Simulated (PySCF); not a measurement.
Nb(S)(Cl)2(Me) (CH3Cl2NbS), SMILES [Nb](=[S])([Cl])([Cl])[CH3], multiplicity 1. Coordinates come from a B3LYP-D3(BJ)/def2-SVP optimisation. The spin state was assumed, not searched. The structure was generated by enumeration; whether it is a known compound was not checked. The def2 effective core potentials stand for the cores of Nb; spin–orbit coupling is left out.

Level of theory: B3LYP-D3(BJ)/def2-SVP run with PySCF.

Harmonic wavenumbers (cm⁻¹): 98, 126, 133, 143, 159, 176, 389, 424, 523, 537, 563, 629, 1169, 1384, 1388, 3002, 3106, 3119. Rotational constants (GHz): 1.582, 1.331, 1.039; symmetry number 1.

Problem. Work out the zero-point energy and the ideal-gas rigid-rotor harmonic-oscillator thermochemistry at 298.15 K and 1 atm.

Solution. ZPE = ½ Σ hcν = ½ × 17068 cm⁻¹ = 102.09 kJ/mol. H − E(el) = 126.07 kJ/mol. Entropy in J/(mol K): translation 175.49, rotation 122.91, vibration 88.60, total 387.00. G − E(el) = 10.68 kJ/mol. Cp = 113.94 J/(mol K). Modes under 150 cm⁻¹ make the vibrational entropy uncertain.
